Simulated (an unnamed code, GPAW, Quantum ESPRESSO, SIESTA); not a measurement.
**SrAuO₂ (P1, 8 atoms in the cell) computed with different codes at matched settings**

Self-consistent single point.

```xyz
8
Lattice="3.5848 -4.9821 0.0000 3.5848 4.9821 0.0000 -0.0020 0.0000 3.6716" Properties=species:S:1:pos:R:3 pbc="T T T"
Sr     1.8757    -2.3816    -0.0297
Sr     1.8557     2.4507     0.0527
Au     0.0021    -0.0247     1.8875
Au     3.6114    -0.0328     1.7894
O      3.4871    -2.0170     1.7274
O      3.6665     2.0297     1.8941
O      5.2254     0.0197     2.9669
O      1.7791    -0.0440     0.7266
```

Shared settings, as the unnamed code writes them: kpoints.mp_grid.grid = 3 3 5; scf.occupations.method = fixed. Potentials and cutoffs stand in the table.

```json
[
 {"code": "SIESTA", "model": "GGA PBEsol, numerical atomic orbitals DZP, PseudoDojo PBEsol standard norm-conserving potentials (rewritten from UPF to PSML)", "pressure (GPa)": "-3.80", "largest force (eV/Å)": "2.089", "gap on the mesh (eV)": "1.572", "cutoff": "grid 300 Ry"},
 {"code": "unnamed code", "model": "PBEsol, PAW files made with PBE", "pressure (GPa)": "-5.82", "largest force (eV/Å)": "2.017", "gap on the mesh (eV)": "1.587", "cutoff": "default"},
 {"code": "GPAW", "model": "PBEsol, GPAW PAW datasets PBEsol (made by gpaw-setup)", "pressure (GPa)": "–", "largest force (eV/Å)": "2.148", "gap on the mesh (eV)": "1.595", "cutoff": "950 eV"},
 {"code": "Quantum ESPRESSO", "model": "PBEsol, SSSP 1.1.2 efficiency (PBE) pseudopotentials", "pressure (GPa)": "-5.83", "largest force (eV/Å)": "2.024", "gap on the mesh (eV)": "1.580", "cutoff": "60 Ry"}
]
```

Size of the force on each atom (eV/Å): Sizes of forces hide their directions.

```json
[
 {"code": "SIESTA", "Sr1": "1.309", "Sr2": "0.168", "Au3": "0.561", "Au4": "1.792", "O5": "1.797", "O6": "0.615", "O7": "2.089", "O8": "1.015"},
 {"code": "unnamed code", "Sr1": "0.832", "Sr2": "0.102", "Au3": "0.556", "Au4": "1.675", "O5": "1.219", "O6": "0.674", "O7": "2.017", "O8": "1.150"},
 {"code": "GPAW", "Sr1": "0.867", "Sr2": "0.099", "Au3": "0.639", "Au4": "1.854", "O5": "1.534", "O6": "0.616", "O7": "2.148", "O8": "0.948"},
 {"code": "Quantum ESPRESSO", "Sr1": "0.835", "Sr2": "0.103", "Au3": "0.555", "Au4": "1.673", "O5": "1.209", "O6": "0.681", "O7": "2.024", "O8": "1.171"}
]
```

A dash marks a value that a program does not give, or that is left out as unsure.

Gaps are read on the mesh.

On the unnamed code's run: spin-orbit coupling is off.

The spread over the programs that give each value: pressure within 2.03 GPa; largest force within 0.131 eV/Å; gap on the mesh within 0.023 eV.

SIESTA uses small atom-centred bases, whose incompleteness enters pressures, forces and empty levels differently from a plane-wave cutoff. The unnamed code's pressure is given at a fixed set of plane waves, as the other plane-wave codes print theirs; with its correction for the finite basis it is -5.56 GPa (the shift of 0.26 GPa shows how far the cutoff is from converged). The pressure of GPAW is left out: its cutoff lies under the one at which its stress was checked. In the pressure, SIESTA (by 2.02) lies more than 1 GPa from the median of the plane-wave programs. In the force vectors, SIESTA (by 0.604) and GPAW (by 0.479) lie more than 0.08 eV/Å from the median of the plane-wave programs.

The starting cell comes from a database of computed structures (which also holds hypothetical and non-ambient phases and stackings), without a prior relaxation at this level. Its atoms were displaced at random from the sites of space group no. 12.

Left out of this page: CP2K (unsound by tests on forces, stress, charge or solver warnings).

Keys are those of the unnamed code.
